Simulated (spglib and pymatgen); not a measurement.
```yaml
crystal:
  lattice:
    - [3.87894, 0.00000, 0.00000]
    - [0.00000, 3.87894, 0.00000]
    - [0.00000, 0.00000, 3.87894]
  atoms:
    - { symbol: Mn, position: [0.00000, 0.50000, 0.50000] }
    - { symbol: Mn, position: [0.50000, 0.00000, 0.50000] }
    - { symbol: Mn, position: [0.50000, 0.50000, 0.00000] }
    - { symbol: Sn, position: [0.00000, 0.00000, 0.00000] }
    - { symbol: N, position: [0.50000, 0.50000, 0.50000] }
```

Give the reciprocal lattice vectors (with 2π) and the volume of the Brillouin zone.

rows in 1/Å:
```
1.6198  0.0000  0.0000
0.0000  1.6198  0.0000
0.0000  0.0000  1.6198
```

Zone volume 4.250 Å⁻³.

How many irreducible k-points remain of a Γ-centred 6×6×6 mesh, with time reversal?

20 of 216.

Structure: Materials Project mp-505571, relaxed with DFT. (spglib and pymatgen; tolerance 0.01 Å.)
